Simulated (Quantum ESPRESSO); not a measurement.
**Electric field gradients in Ba2MgH6 (changed cell)**

```
Ba2MgH6
1.0
    5.77500     0.00000     0.00000
   -2.88750     5.00130     0.00000
    0.00000     0.00000     4.44754
Ba Mg H
2 1 6
Direct
  0.66667   0.33333   0.26495
  0.33333   0.66667   0.73505
  0.00000   0.00000   0.00000
  0.82855   0.65710   0.77280
  0.17145   0.34290   0.22720
  0.34290   0.17145   0.77280
  0.65710   0.82855   0.22720
  0.82855   0.17145   0.77280
  0.17145   0.82855   0.22720
```
The cell was made here from a computed Materials Project entry: strained by -2 % along the unique axis and by +1 % across it, atoms relaxed (PBE without dispersion, pw.x of a modified build of Quantum ESPRESSO, symmetry kept). The parent is Ba2MgH6 in P-3m1; whether this form has been observed was not checked. Stability against distortions was not tested.

Principal values are ordered |Vxx| ≤ |Vyy| ≤ |Vzz|, η = (Vxx − Vyy)/Vzz, and C_Q = eQVzz/h is given by its size. Cores are frozen. Against all-electron runs on small test molecules, this scheme's |Vzz| missed by −3 to +1 % on H. Ba, Mg had no test against all-electron runs. Spin–orbit coupling is left out, a limit on Ba. Static lattice: thermal averaging is not included.

Quadrupole moments taken as inputs (sizes, barn, from the tables of PySCF and pymatgen): ¹³⁷Ba 0.245, ²⁵Mg 0.199, ²H 0.00286.

**Question.** What do the calculations give at each independent site (field gradients by the PAW reconstruction of the field gradient on a scalar-relativistic PBE ground state (Quantum ESPRESSO, JTH datasets), 30 Ha, k-mesh 5×5×5 through Γ)?

**Answer.** 
```json
[
 {"site": "Ba (atoms 1, 2)", "site symmetry": "3m", "Vzz (10²¹ V/m²)": "-5.93", "η_Q": "0.00", "∣C_Q∣ (MHz)": "35.1 (¹³⁷Ba)"},
 {"site": "Mg (atom 3)", "site symmetry": "-3m", "Vzz (10²¹ V/m²)": "0.99", "η_Q": "0.00", "∣C_Q∣ (MHz)": "4.77 (²⁵Mg)"},
 {"site": "H (atoms 4, 5, 6, 7, 8, 9)", "site symmetry": "m", "Vzz (10²¹ V/m²)": "0.26", "η_Q": "0.12", "∣C_Q∣ (MHz)": "0.018 (²H)"}
]
```
